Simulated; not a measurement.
Input (CCSDT(Q)/def2-SVP):

Input for the program:
```yaml
crystal:
  periodic: [false, false, false]
  atoms:
    - {symbol: F, position_ang: [-1.67864024, 1.17915291, -0.29675665]}
    - {symbol: C, position_ang: [-1.18652262, -0.03859967, -0.07340541]}
    - {symbol: F, position_ang: [-1.70790532, -0.50346586, 1.06107526]}
    - {symbol: F, position_ang: [-1.56518010, -0.83677542, -1.07066209]}
    - {symbol: I, position_ang: [0.97518239, 0.03172440, 0.06033064]}
basis:
  gaussian:
    orbitals: def2-SVP
magnetization: {spin_polarized: false}
correlation: {method: ccsdt_q, electrons: outside_noble_gas}
```

Output:

```
Functional definition: HF
integrals: 0.12 GiB planned
1639 factors; integrals over basis functions are off by at most 1.5e-7 eV
mean field: 0.49 GiB planned
mean field evaluation 1: about -17208.0150 eV, gradient 4.6e1 eV
mean field evaluation 2: about -17208.1362 eV, gradient 4.6e1 eV
mean field evaluation 4: about -17212.3953 eV, gradient 2.6e0 eV
mean field evaluation 8: about -17212.4353 eV, gradient 2.0e-1 eV
mean field evaluation 16: about -17208.0161 eV, gradient 4.6e1 eV
mean field -17212.43546513 eV, -632.5453363358 hartree, gradient 3.4e-6 eV, S^2 0.000000; 0 other end points of the search recorded, 0 dependent functions left out
13 core orbitals not correlated
reference -17212.43546513 eV, -632.5453363358 hartree; 16, 16 occupied and 53, 53 virtual orbitals, 1639 factors
second order -21.25775551 eV of doubles, -0.00000000 eV of singles
coupled cluster: 3.99 GiB planned
cycle   1  -21.17401128 eV  change    8.4e-2 eV  update   1.2e-1
cycle   2  -21.87582905 eV  change   -7.0e-1 eV  update   5.9e-2
cycle   3  -22.25712055 eV  change   -3.8e-1 eV  update   2.2e-2
cycle   4  -22.23214828 eV  change    2.5e-2 eV  update   7.1e-3
cycle   5  -22.21289793 eV  change    1.9e-2 eV  update   3.8e-3
cycle   6  -22.21184899 eV  change    1.0e-3 eV  update   1.3e-3
cycle   7  -22.21380853 eV  change   -2.0e-3 eV  update   5.1e-4
cycle   8  -22.21401103 eV  change   -2.0e-4 eV  update   2.2e-4
cycle   9  -22.21367481 eV  change    3.4e-4 eV  update   7.7e-5
cycle  10  -22.21375865 eV  change   -8.4e-5 eV  update   3.0e-5
cycle  11  -22.21370419 eV  change    5.4e-5 eV  update   1.2e-5
cycle  12  -22.21369467 eV  change    9.5e-6 eV  update   6.0e-6
cycle  13  -22.21369642 eV  change   -1.7e-6 eV  update   1.7e-6
perturbative correction -0.04925337 eV, -0.0018100281 hartree
Total energy: -17234.69841492 eV, -633.3634846502 hartree
```
